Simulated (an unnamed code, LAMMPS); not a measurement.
# Which site? a vacancy of Ga in amorphous 31Ga2O3-69TiO2 (mol %) (116 atoms), part 2 of 3

At which site of amorphous 31Ga2O3-69TiO2 (mol %) (116 atoms) does a vacancy of Ga cost least, and what about the site decides it?

unnamed code; Kohn-Sham DFT, PBE, PAW (set soft_1), plane waves.

The cell: 20 Ga, 22 Ti and 74 O. The quench rate of 20 K/ps is many orders above laboratory rates. The network of bonds at the start is that of the classical potential that made the cell. Sampling is at Γ alone, for a cell whose shortest periodic width is 11 Å.

So far. Step 2 (Single point at the start): The r.m.s. force at the start is 0.75 eV/Å. Step 3 (Relaxation): The relaxation converged after 36 steps, 6.25 eV below its start, with a largest force component of 0.038 eV/Å.

## (4) Single point at the relaxed geometry

The electronic structure is read at the final geometry, in a run of its own.

input.yaml

```yaml
crystal:
  lattice:
    - [11.05068, 0.0, 0.0]
    - [0.0, 11.05068, 0.0]
    - [0.0, 0.0, 11.05068]
  atoms:
    - { symbol: Ga, position: [0.62002, 0.39348, 0.74298] }
    - { symbol: Ga, position: [0.10892, 0.96186, 0.53167] }
    - { symbol: Ga, position: [0.30968, 0.43163, 0.34955] }
    - { symbol: Ga, position: [0.41804, 0.89862, 0.16966] }
    - { symbol: Ga, position: [0.35276, 0.52093, 0.62927] }
    - { symbol: Ga, position: [0.87689, 0.5305, 0.61306] }
    [... 104 atom lines left out ...]
    - { symbol: O, position: [0.77746, 0.87558, 0.05649] }
    - { symbol: O, position: [0.88976, 0.20376, 0.05145] }
    - { symbol: O, position: [0.13719, 0.25512, 0.51141] }
    - { symbol: O, position: [0.68083, 0.08856, 0.02018] }
    - { symbol: O, position: [0.05358, 0.72583, 0.85623] }
    - { symbol: O, position: [0.68368, 0.65037, 0.64821] }
kpoints:
  mp_grid: { grid: [1, 1, 1] }
hamiltonian:
  xc: pbe
  pseudopotentials: { kind: paw, paw: { folder: soft_1 } }
scf:
  occupations: { method: fermi_dirac, width: 0.025 }
output:
  forces: true
  stress: true
  populations: true
  dos:
    method: { smearing: { sigma: 0.1 } }
    de: 0.1
    projected: { site_lists: { Ga: [Ga], O: [O], Ti: [Ti] } }
  eigenvalues: true
  write_density: true
  write_potential: true
  volumetric_format: npy
  elf: true
```

Run with:

```bash
$ dft run input.yaml --threads 4 --pin off --max-ram 15872MiB --backend cpu --events-out ev --progress --plain --runs-dir out
```

Numbers of over 12 decimals in the logs are rounded to 6 here.

What it wrote:

```text
[...]
Crystal: 116 atoms, lattice volume = 1349.482 Å³
Basis set: ecut = 420 eV, 26193 PW (Γ), exchange–correlation on 150×150×150 points (8 copies of the dense FFT grid, shifted against one another)
Bands: 600, of which v1, the nominal top of the filled ones, is band 484 counted from 1 (483 counted from 0)
Symmetry: 1 space group operations
[...]
k-points: 1
[...]
SCF iter   1: F=—  HF=-172758.369767 eV  |F-HF|=—  |Δ(HF+E_count)|=         —  Δρ=9.04e-2  dr2=7.83e1  ethr=3.10e-3  ⟨swp⟩=5.0  Hψ=1853  notcnv=0  defer=53
[...]
SCF iter  17: F=-172736.956830 eV  HF=-172736.956830 eV  |F-HF|=5.45e-8  |Δ(HF+E_count)|=   9.69e-8  Δρ=2.64e-6  dr2=9.67e-8  ethr=1.03e-11  ⟨swp⟩=14.0  Hψ=4323  notcnv=0
SCF 1 converged in 17 iterations: F = -172736.956830 eV  dr2 = 9.67e-8
[...]
SCF converged after 17 iterations
Free energy (F): -172736.956830 eV
[...]
Internal energy: -172736.956830 eV  (E = F + TS)
E sigma→0 (E₀):  -172736.956830 eV
Fermi energy:    8.346436 eV
[...]
--- Forces (eV/Å), atoms counted from 1 ---
  atom   1  Ga    -0.01325848    -0.00485202     0.01006105
  atom   2  Ga     0.00244117     0.00631329     0.00072498
  atom   3  Ga    -0.00379416    -0.01387996    -0.00310512
  atom   4  Ga     0.01015534    -0.00778755    -0.00115941
  atom   5  Ga     0.01058871    -0.00358432     0.01451064
  atom   6  Ga     0.00118180    -0.00239549    -0.01184871
  atom   7  Ga    -0.01042149     0.00410492    -0.00828521
  atom   8  Ga    -0.00804228     0.00798743    -0.01301968
  atom   9  Ga    -0.00432680     0.00440503     0.02983382
  atom  10  Ga    -0.00699338    -0.01068749     0.01103099
  atom  11  Ga     0.01990058     0.00826762    -0.02279333
  atom  12  Ga    -0.00227242    -0.00776367     0.00272650
  atom  13  Ga     0.00648923     0.00543069     0.00477395
  atom  14  Ga     0.00681104    -0.00968784    -0.00221345
[...]
atom 115  O      0.00436258    -0.00446333    -0.00680885
  atom 116  O     -0.00125427     0.00869498     0.01520238
  max |Σ_I F_I| component: 1.35e-4 eV/Å
--- Stress (GPa, compression-positive) ---
        1.905927       0.186655       0.184763
        0.186655       1.597151       0.372717
        0.184763       0.372717       1.805810
  P = ⅓ Tr σ = 1.7696 GPa (17.696 kbar)
--- Band table (eV) ---
[...]
--- Löwdin populations: 116 sites ---
  site symbol       q [e]
     0     Ga     11.9683
     1     Ga     12.0000
     2     Ga     12.0140
[...]
115      O      6.6009
  spilling = 0.003078 (of n_electrons = 968.000000)
```

The job ended after 60 s (4 threads of Arm Neoverse V2, shared host; peak memory 2.3 GiB).

Read from the output:

- free energy: -172736.9568 eV
- free energy per atom: -1489.1117 eV/atom
- SCF cycles: 17
- pressure: 1.77 GPa
- r.m.s. force component: 0.0083 eV/Å
- longest force: 0.04124 eV/Å
- Fermi energy: 8.346 eV
- gap (highest filled to lowest empty level): 2.514 eV
- spilling of the projection: 0.003078

Löwdin charges by element and coordination (they lack the spilled electrons, 0.026 e an atom on average):

```tsv
element	coordination	atoms	mean charge (e)	spread	least	most
Ga	all	20	0.999	0.0219	0.956	1.05
Ga	4	5	1.00	0.0075	0.991	1.01
Ga	5	9	1.01	0.0182	0.986	1.05
Ga	6	6	0.976	0.0156	0.956	1.00
O	all	74	-0.656	0.0395	-0.727	-0.555
O	2	16	-0.605	0.0293	-0.649	-0.555
O	3	45	-0.663	0.0289	-0.727	-0.581
O	4	13	-0.693	0.0142	-0.711	-0.662
Ti	all	22	1.43	0.0219	1.39	1.48
Ti	4	3	1.41	0.0149	1.39	1.43
Ti	5	8	1.43	0.014	1.41	1.45
Ti	6	11	1.44	0.0253	1.40	1.48
```

States in the cell by windows of 1 eV, zero at the Fermi level; the larger projections on atomic orbitals stand beside the total:

```tsv
from (eV)	to (eV)	total	O p	Ti d
-10	-9	0.0	0.0	0.0
-9	-8	1.0	0.6	0.0
-8	-7	24.8	15.3	1.4
-7	-6	20.2	13.4	1.8
-6	-5	71.1	51.8	10.2
-5	-4	87.4	67.3	12.6
-4	-3	94.4	78.3	10.4
-3	-2	98.6	88.7	6.0
-2	-1	46.4	43.5	1.8
-1	1	0.0	0.0	0.0
1	2	41.5	4.1	34.5
2	3	74.5	11.8	55.6
3	4	54.9	11.2	35.1
4	5	49.8	12.4	25.2
```

Between -26 and -10 eV lie 348 more states.

The stored curve holds about 792 of the 968 electrons; the rest, give or take the few that broadening carries across the Fermi level, lie in deeper levels below its range.

The levels nearest the highest filled one (over half full), pooled over k-points and spins:

```tsv
level less the highest filled one (eV)	occupation
-0.298	2
-0.222	2
-0.206	2
-0.179	2
-0.0882	2
0	2
2.51	0
2.61	0
2.70	0
2.74	0
2.78	0
2.81	0
```

ELF in the ab plane at fractional z = 0.117, with atoms of Ga and Ti and O within 0.2 Å of it. It is the smooth field of the valence electrons, not physical close to the nuclei.

Values, 13 rows by 16 columns, each cell a mean:
```
0.67 0.36 0.05 0.32 0.38 0.17 0.16 0.21 0.17 0.03 0.02 0.22 0.44 0.22 0.15 0.64
0.32 0.20 0.11 0.60 0.64 0.24 0.15 0.16 0.14 0.03 0.09 0.60 0.80 0.54 0.07 0.18
0.72 0.71 0.15 0.20 0.21 0.08 0.26 0.44 0.29 0.05 0.04 0.30 0.38 0.36 0.35 0.54
0.72 0.60 0.11 0.04 0.03 0.07 0.60 0.78 0.57 0.12 0.01 0.03 0.10 0.66 0.68 0.38
0.18 0.06 0.05 0.19 0.18 0.04 0.22 0.29 0.30 0.26 0.08 0.17 0.09 0.16 0.28 0.28
0.44 0.22 0.19 0.13 0.17 0.03 0.06 0.49 0.76 0.69 0.16 0.28 0.18 0.06 0.50 0.78
0.20 0.54 0.49 0.06 0.09 0.11 0.04 0.43 0.75 0.55 0.13 0.14 0.11 0.07 0.27 0.47
0.45 0.49 0.22 0.15 0.60 0.63 0.23 0.04 0.12 0.08 0.47 0.65 0.46 0.15 0.10 0.16
0.72 0.70 0.50 0.12 0.39 0.40 0.16 0.18 0.24 0.12 0.67 0.64 0.65 0.15 0.06 0.23
0.36 0.47 0.18 0.19 0.30 0.71 0.42 0.66 0.74 0.30 0.37 0.37 0.22 0.30 0.45 0.22
0.56 0.70 0.39 0.70 0.60 0.33 0.26 0.75 0.72 0.34 0.57 0.28 0.06 0.39 0.66 0.29
0.44 0.49 0.34 0.75 0.77 0.36 0.07 0.31 0.32 0.10 0.25 0.17 0.12 0.10 0.15 0.29
0.66 0.52 0.08 0.25 0.21 0.06 0.05 0.07 0.03 0.04 0.20 0.11 0.06 0.24 0.25 0.70
```
Columns run along a (11.1 Å), rows up along b (11.1 Å). Atoms in or near the plane, at fractional coordinates: Ga at (0.89, 0.37), Ti at (0.07, 0.16), Ti at (0.87, 0.73), O at (0.50, 0.22), O at (0.71, 0.35), O at (0.06, 0.34), O at (0.03, 0.78), O at (0.00, 0.01), O at (0.23, 0.14).

Electrostatic potential energy in the ab plane at fractional z = 0.117, with atoms of Ga and Ti and O within 0.2 Å of it. With pseudopotentials it is smooth inside the atoms' cores, unlike the true potential.

Ten even steps from '_' (-31 eV) to '@' (14 eV), each cell a mean:
```
::++@@@@@@@@@@@@@@@@%%########%%@@@@@@@@@@@@@@@@%%##**##%%##--
@@@@@@@@@@@@@@@@@@@@%%**##%%####%%@@@@@@@@@@@@@@%%%%%%%%@@@@@@
@@@@@@@@@@@@@@%%%%@@%%**%%@@####%%@@@@@@@@@@@@##**%%@@@@@@@@@@
%%%%@@@@@@@@@@@@@@@@%%##******%%@@@@@@@@@@@@@@%%##%%%%%%%%@@@@
....==%%@@@@@@@@@@@@@@%%%%%%%%%%@@@@@@@@@@@@@@@@%%**==--++##**
____--%%@@@@@@@@@@@@@@@@%%##++##@@@@@@@@@@@@@@%%##--______--==
++++%%@@@@@@@@@@@@@@@@@@%%++==**%%@@@@@@@@@@@@%%**..______--##
@@@@@@@@@@@@@@@@@@@@@@@@%%%%##%%%%@@@@@@@@@@@@@@##==....::++%%
@@@@@@@@@@@@@@@@@@@@@@@@@@%%%%%%%%%%@@@@@@@@@@@@%%%%##**##%%@@
@@%%%%####%%@@@@@@@@@@@@@@@@@@##++++##@@@@%%%%@@@@@@@@@@%%####
%%##==::--**%%@@@@@@@@@@@@@@@@++....++%%%%%%%%%%@@@@@@@@%%****
%%++..____--##%%@@@@@@@@@@@@@@##====##%%%%####%%%%@@@@@@@@%%%%
%%**--....==##@@@@@@@@@@@@@@@@@@@@@@@@@@%%####%%%%%%%%##%%%%%%
%%%%******##%%@@@@@@@@@@@@@@@@@@@@@@@@@@@@%%##%%%%##**####**##
##==--++%%@@@@@@@@%%%%@@@@@@@@@@@@@@@@@@##::..--##**@@@@@@%%**
==____::%%@@@@@@%%##****##%%@@@@@@@@@@@@++____..****@@@@@@%%**
**::..==%%@@@@%%**--....==##@@@@@@@@@@%%##==--++%%##**####**##
%%##**##%%@@@@%%++______::****--==####++--==**%%@@@@%%####%%%%
++::..::++%%%%##**::__..--**::____==++..__..==##@@@@%%####%%%%
::______::**--..::**++**##%%++::::**++::__::++%%@@@@@@%%%%%%##
--______::++..__..**%%%%@@@@@@%%%%%%##**++**##%%@@@@@@@@@@%%##
**==--==**%%++==++@@@@@@@@@@@@@@@@@@@@%%%%%%@@@@%%%%####%%%%%%
..==##%%@@@@@@@@@@@@@@@@@@@@@@@@@@@@@@@@@@@@@@@@%%**++++####--
__..##@@@@@@@@@@@@@@@@@@%%%%@@@@@@@@@@@@@@@@@@@@%%**====**==__
```
Columns run along a (11.1 Å; values clipped at the 3rd and 97th percentile), rows up along b (11.1 Å). Atoms in or near the plane, at fractional coordinates: Ga at (0.89, 0.37), Ti at (0.07, 0.16), Ti at (0.87, 0.73), O at (0.50, 0.22), O at (0.71, 0.35), O at (0.06, 0.34), O at (0.03, 0.78), O at (0.00, 0.01), O at (0.23, 0.14).

The highest filled and lowest empty levels differ by 2.51 eV (at Γ alone); a semilocal functional tends to put such gaps too low. In a disordered cell it changes from sample to sample, and tail or defect levels can set it. Mean Löwdin charges: Ga +1.00, O -0.66, Ti +1.43 e (they miss 0.31 % of the electrons, so they add up to more than the cell's charge). The largest share in the top eV of filled states is O p (94 % of the projected weight), and in the lowest eV of empty states Ti d (83 % of the projected weight).

## (5) Vacancy of Ga, site Ga20

The site has 4 bonded neighbours (O4) at 1.86 Å on average, by cutoffs that count no bonds between two metal atoms or like ions. The change is made in the relaxed cell and the atoms are relaxed again, with spin allowed.

input.yaml

```yaml
crystal:
  lattice:
    - [11.05068, 0.0, 0.0]
    - [0.0, 11.05068, 0.0]
    - [0.0, 0.0, 11.05068]
  atoms:
    [... atom lines 1 to 16 left out ...]
    - { symbol: Ga, position: [0.64239, 0.89927, 0.9401] }
    - { symbol: Ga, position: [0.09692, 0.32814, 0.67182] }
    - { symbol: Ga, position: [0.90426, 0.26758, 0.88881] }
    - { symbol: Ti, position: [0.01138, 0.30109, 0.39606] }
    - { symbol: Ti, position: [0.80278, 0.22615, 0.6342] }
    - { symbol: Ti, position: [0.85715, 0.02671, 0.04061] }
    - { symbol: Ti, position: [0.65357, 0.2056, 0.16578] }
    [... atom lines 24 to 115 left out ...]
magnetization:
  spin_polarized: true
kpoints:
  mp_grid: { grid: [1, 1, 1] }
hamiltonian:
  xc: pbe
  pseudopotentials: { kind: paw, paw: { folder: soft_1 } }
scf:
  occupations: { method: fermi_dirac, width: 0.025 }
  lower_state_search: "off"
output:
  forces: true
  eigenvalues: true
relax:
  f_tol: 0.05
  max_steps: 90
```

What it wrote:

```text
[...]
Crystal: 115 atoms, lattice volume = 1349.482 Å³
Basis set: ecut = 420 eV, 26193 PW (Γ), exchange–correlation on 150×150×150 points (8 copies of the dense FFT grid, shifted against one another)
Bands: 594, of which v1, the nominal top of the filled ones, is band 478 counted from 1 (477 counted from 0)
Symmetry: 1 space group operations
[...]
k-points: 1
[...]
Starting moments: Σ|m| = 2.4 μB on 4 of 115 sites
[...]
SCF iter   1: F=—  HF=-168969.557228 eV  |F-HF|=—  |Δ(HF+E_count)|=         —  Δρ=5.04e-2 (↑4.67e-2 ↓5.04e-2)  dr2=1.17e2  dr2_m=9.85e-1  M=3.000 μB ∫|m|=3.580 μB  β_m=0.30  ethr=3.10e-3  ⟨swp⟩=5.0  Hψ=3672  notcnv=0  defer=96
[...]
spin=Collinear: Resta preconditioning applied to the charge; magnetization (m = ρ↑ − ρ↓) channel mixes plain (no charge-response kernel on spin).
SCF iter   2: F=—  HF=-168954.813390 eV  |F-HF|=—  |Δ(HF+E_count)|=    1.47e1  Δρ=3.58e-2 (↑3.08e-2 ↓3.58e-2)  dr2=4.47e1  dr2_m=9.95e-1  M=3.000 μB ∫|m|=3.299 μB  β_m=0.30  ethr=3.10e-3  ⟨swp⟩=2.0  Hψ=2043  notcnv=0  defer=204
SCF iter   3: F=—  HF=-168949.386068 eV  |F-HF|=—  |Δ(HF+E_count)|=    5.43e0  Δρ=3.04e-2 (↑2.09e-2 ↓3.04e-2)  dr2=3.23e1  dr2_m=1.26e0  M=3.000 μB ∫|m|=3.400 μB  β_m=0.30  ethr=3.10e-3  ⟨swp⟩=2.0  Hψ=2024  notcnv=0  defer=210
[...]
SCF iter   9: F=—  HF=-168944.728154 eV  |F-HF|=—  |Δ(HF+E_count)|=   6.94e-2  Δρ=8.11e-3 (↑1.66e-3 ↓8.11e-3)  dr2=1.41e0  dr2_m=2.09e-1  M=3.000 μB ∫|m|=3.384 μB  β_m=0.30  ethr=7.50e-5  ⟨swp⟩=2.0  Hψ=1019  notcnv=0  defer=212
[...]
spin-set hold released at iteration 9 (site moments contracting): the magnetisation degrees of freedom join the quasi-Newton model from the next iteration; the mixer history was flushed
SCF iter  10: F=—  HF=-168944.877130 eV  |F-HF|=—  |Δ(HF+E_count)|=   1.49e-1  Δρ=1.37e-2 (↑2.20e-3 ↓1.37e-2)  dr2=5.07e0  dr2_m=4.58e-1  M=3.000 μB ∫|m|=3.448 μB  β_m=0.17  ethr=7.50e-5  ⟨swp⟩=2.0  Hψ=1648  notcnv=0  defer=212  recentre
SCF iter  11: F=—  HF=-168944.702743 eV  |F-HF|=—  |Δ(HF+E_count)|=   1.74e-1  Δρ=3.30e-3 (↑1.34e-3 ↓3.30e-3)  dr2=2.00e-1  dr2_m=4.25e-2  M=3.000 μB ∫|m|=3.380 μB  β_m=0.23  ethr=7.50e-5  ⟨swp⟩=2.5  Hψ=1860  notcnv=0  defer=212
[...]
SCF iter  23: F=-168944.748300 eV  HF=-168944.748345 eV  |F-HF|=4.47e-5  |Δ(HF+E_count)|=   5.69e-6  Δρ=5.55e-5 (↑4.37e-6 ↓5.55e-5)  dr2=5.79e-5  dr2_m=9.52e-6  M=3.000 μB ∫|m|=3.429 μB  β_m=0.44  ethr=6.54e-9  ⟨swp⟩=2.0  Hψ=3305  notcnv=0
SCF iter  24: F=-168944.748342 eV  HF=-168944.748344 eV  |F-HF|=2.15e-6  |Δ(HF+E_count)|=   7.62e-7  Δρ=1.17e-5 (↑2.72e-6 ↓1.17e-5)  dr2=3.39e-6  dr2_m=4.49e-7  M=3.000 μB ∫|m|=3.429 μB  ethr=6.06e-9  ⟨swp⟩=2.0  Hψ=2643  notcnv=0
SCF 1 converged in 24 iterations: F = -168944.748342 eV  dr2 = 3.39e-6
[...]
relax step   1: F+E_penalty+E_count = -168944.74834196 eV  Δ(F+E_penalty+E_count) = +0.000e0 eV  max|allowed force component| = 1.247e0 eV/Å  Δτ_max = 0.0000 Å  (24 SCF iters, dr2 threshold 6.25e-5 eV, accepted)
[... from here on, the SCF cycles and remarks between the steps are left out ...]
relax step   2: F+E_penalty+E_count = -168945.16122620 eV  Δ(F+E_penalty+E_count) = -4.129e-1 eV  max|allowed force component| = 8.767e-1 eV/Å  Δτ_max = 0.1517 Å  (10 SCF iters, dr2 threshold 9.72e-5 eV, accepted)
relax step   3: F+E_penalty+E_count = -168945.55527255 eV  Δ(F+E_penalty+E_count) = -3.940e-1 eV  max|allowed force component| = 7.221e-1 eV/Å  Δτ_max = 0.1934 Å  (14 SCF iters, dr2 threshold 4.80e-5 eV, accepted)
relax step   4: F+E_penalty+E_count = -168945.76220052 eV  Δ(F+E_penalty+E_count) = -2.069e-1 eV  max|allowed force component| = 4.299e-1 eV/Å  Δτ_max = 0.1312 Å  (12 SCF iters, dr2 threshold 1.00e-4 eV, accepted)
relax step   5: F+E_penalty+E_count = -168945.89281408 eV  Δ(F+E_penalty+E_count) = -1.306e-1 eV  max|allowed force component| = 5.677e-1 eV/Å  Δτ_max = 0.0757 Å  (11 SCF iters, dr2 threshold 6.55e-5 eV, accepted)
relax step   6: F+E_penalty+E_count = -168946.03735602 eV  Δ(F+E_penalty+E_count) = -1.445e-1 eV  max|allowed force component| = 2.963e-1 eV/Å  Δτ_max = 0.0624 Å  (11 SCF iters, dr2 threshold 1.00e-4 eV, accepted)
relax step   7: F+E_penalty+E_count = -168946.16812599 eV  Δ(F+E_penalty+E_count) = -1.308e-1 eV  max|allowed force component| = 2.809e-1 eV/Å  Δτ_max = 0.0940 Å  (9 SCF iters, dr2 threshold 2.39e-5 eV, accepted)
relax step   8: F+E_penalty+E_count = -168946.23791366 eV  Δ(F+E_penalty+E_count) = -6.979e-2 eV  max|allowed force component| = 6.276e-1 eV/Å  Δτ_max = 0.2000 Å  (9 SCF iters, dr2 threshold 2.15e-5 eV, accepted)
relax step   9: F+E_penalty+E_count = -168946.36854788 eV  Δ(F+E_penalty+E_count) = -1.306e-1 eV  max|allowed force component| = 2.941e-1 eV/Å  Δτ_max = 0.0507 Å  (7 SCF iters, dr2 threshold 1.00e-4 eV, accepted)
relax step  10: F+E_penalty+E_count = -168946.39659459 eV  Δ(F+E_penalty+E_count) = -2.805e-2 eV  max|allowed force component| = 2.883e-1 eV/Å  Δτ_max = 0.0479 Å  (7 SCF iters, dr2 threshold 1.90e-5 eV, accepted)
relax step  11: F+E_penalty+E_count = -168946.43953829 eV  Δ(F+E_penalty+E_count) = -4.294e-2 eV  max|allowed force component| = 1.440e-1 eV/Å  Δτ_max = 0.0380 Å  (7 SCF iters, dr2 threshold 1.83e-5 eV, accepted)
relax step  12: F+E_penalty+E_count = -168946.46204097 eV  Δ(F+E_penalty+E_count) = -2.250e-2 eV  max|allowed force component| = 1.282e-1 eV/Å  Δτ_max = 0.0547 Å  (9 SCF iters, dr2 threshold 5.17e-6 eV, accepted)
relax step  13: F+E_penalty+E_count = -168946.47500444 eV  Δ(F+E_penalty+E_count) = -1.296e-2 eV  max|allowed force component| = 8.634e-2 eV/Å  Δτ_max = 0.0255 Å  (7 SCF iters, dr2 threshold 4.10e-6 eV, accepted)
relax step  14: F+E_penalty+E_count = -168946.48298700 eV  Δ(F+E_penalty+E_count) = -7.983e-3 eV  max|allowed force component| = 4.567e-2 eV/Å  Δτ_max = 0.0291 Å  (8 SCF iters, dr2 threshold 3.38e-6 eV, accepted)
relax step  15: F+E_penalty+E_count = -168946.48298844 eV  Δ(F+E_penalty+E_count) = -1.438e-6 eV  max|allowed force component| = 4.567e-2 eV/Å  Δτ_max = 0.0000 Å  (5 SCF iters, accepted)
SCF converged after 5 iterations
Magnetization: 3.0000 μB (479.0000 up, 476.0000 down)
Absolute magnetization: 3.5363 μB (∫|ρ↑−ρ↓|, with the PAW one-centre terms)
[...]
Per-site moments (μB) at R_I (Å): [(-0.000103955, 0.767817), (0.000331755, 0.767803), (0.00226394, 0.775704), (5.983128148572694e-5, 0.753049), (3.020447293890191e-5, 0.764788), [...]
Free energy (F): -168946.482988 eV
[...]
Internal energy: -168946.482988 eV  (E = F + TS)
E sigma→0 (E₀):  -168946.482988 eV
Entropy (-TS):   -0.000000 eV (-0.000 meV/atom)
Fermi energy:    7.286812 eV
[...]
Σ components = -168946.482988   (vs F -168946.482988, Δ=0.00e0)
--- Forces (eV/Å), atoms counted from 1 ---
  atom   1  Ga    -0.00295427     0.01205684     0.00603616
  atom   2  Ga     0.00573304     0.00219372     0.00506396
  atom   3  Ga     0.01305628    -0.00206261     0.00129447
  atom   4  Ga    -0.00485583     0.00453185    -0.01408327
[...]
atom 115  O     -0.03559913     0.00137187    -0.00856196
  max |Σ_I F_I| component: 1.36e-4 eV/Å
--- Band table (eV) ---
[...]
--- Relaxed structure (15 steps of the walk, 15 accepted, 0 SCFs on fresh bases) ---
  F+E_penalty+E_count = -168946.48298844 eV   max|allowed force component| = 4.567e-2 eV/Å
  atoms:
    - { symbol: Ga, position: [0.613713, 0.382947, 0.733846] }
    - { symbol: Ga, position: [0.109989, 0.959121, 0.531406] }
    - { symbol: Ga, position: [0.304323, 0.441190, 0.348281] }
    - { symbol: Ga, position: [0.423052, 0.895060, 0.167501] }
[...]
- { symbol: O, position: [0.698869, 0.638524, 0.629709] }
```

Run time: 15 min. Hardware: 4 threads; peak memory 3.9 GiB; 58 min of CPU time.

The relaxation converged after 15 steps, 1.73 eV below its start, with a largest force component of 0.046 eV/Å.

The surroundings of the place of the removed atom, after relaxation: 10 atoms, nearest first, with positions taken from that point. Atoms keep their numbers of the cell before the removal, where the removed atom was number 20.

```tsv
atom	x	y	z	distance (Å)	bonds	moment (μB)
O62	0.86	-1.63	-0.24	1.86	2	0.00
O100	1.20	0.98	1.28	2.01	3	0.01
O51	-1.83	-0.33	0.75	2.01	3	0.45
O108	-0.71	1.28	-1.59	2.16	2	0.45
O75	1.80	0.47	-1.90	2.66	3	0.00
Ga10	1.02	-1.34	-2.09	2.69	6	0.00
Ga6	0.68	0.09	2.82	2.91	5	0.00
Ti34	-2.49	1.12	-1.04	2.93	6	-0.03
O65	-0.86	-1.71	-2.46	3.12	3	0.02
O93	0.57	3.05	-0.70	3.18	2	0.20
```

The column of bonds counts only the pairs O-Ti within 2.64 Å, O-Ga within 2.48 Å; other neighbours, such as metal atoms beside each other in a compound, aren't counted, and periodic images can show an atom twice.

The largest move is 0.57 Å, by O51.

[end of part 2 of 3]

[Logs are printed without paths, hosts, clocks, repeated set-up lines and the standing remarks that a program may print on its own settings, such as how far it seeks lower states.]

[Hosts, paths, dates, database ids (printed as entryN), source tags and the programs' standing remarks are cut or masked in the printed files.]
